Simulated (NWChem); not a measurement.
C3H3F3; SMILES C(F)(F)/C=C\F

```xyz
9

F      0.6805     2.1075     0.0000
C     -0.5661     1.6006     0.0000
C     -0.8043     0.2943     0.0000
C      0.2675    -0.7425     0.0000
F      0.1317    -1.5487     1.1008
F      0.1317    -1.5487    -1.1008
H     -1.3245     2.3772     0.0000
H     -1.8308    -0.0573     0.0000
H      1.2778    -0.3257     0.0000
```
Atoms are numbered in this order, from 1.

Results from NWChem. Pople sets run with spherical d functions. Medium grid unless said otherwise, to which SCAN and Minnesota functionals are sensitive. Coordinates come from a B3LYP/6-31G* (spherical d) optimisation. Hybrids' shares of exact exchange are those that their runs print; pure functionals count as 0. The functionals differ in more than this share.

| row | share of exact exchange | highest occupied level (eV) |
|---|---|---|
| PBE/6-31G* | 0.00 | -6.53 |
| RPBE/6-31G* | 0.00 | -6.46 |
| B3LYP/6-31G* | 0.20 | -7.67 |
| BHandHLYP/6-31G* | 0.50 | -9.18 |
| M06-2X/6-31G* | 0.54 | -9.35 |
| Hartree-Fock/6-31G* | 1.00 | withheld |

Q: Fit a straight line of the last column on the one before it, predict the withheld value, and compare with the run.

A: 
1. Means of the 5 shown rows: x = 0.248, y = -7.838. Slope Σ(x − x̄)(y − ȳ)/Σ(x − x̄)² = -1.454/0.2741 = -5.305; intercept -6.522.
2. The shown rows scatter about the line by 0.051 (root mean square); the largest residual is -0.09, at B3LYP/6-31G*.
3. At x = 1.00 (Hartree-Fock/6-31G*; beyond the shown range) the line gives -11.83.
4. The run gives -11.01, +0.82 from the line, 16.2 times the scatter.
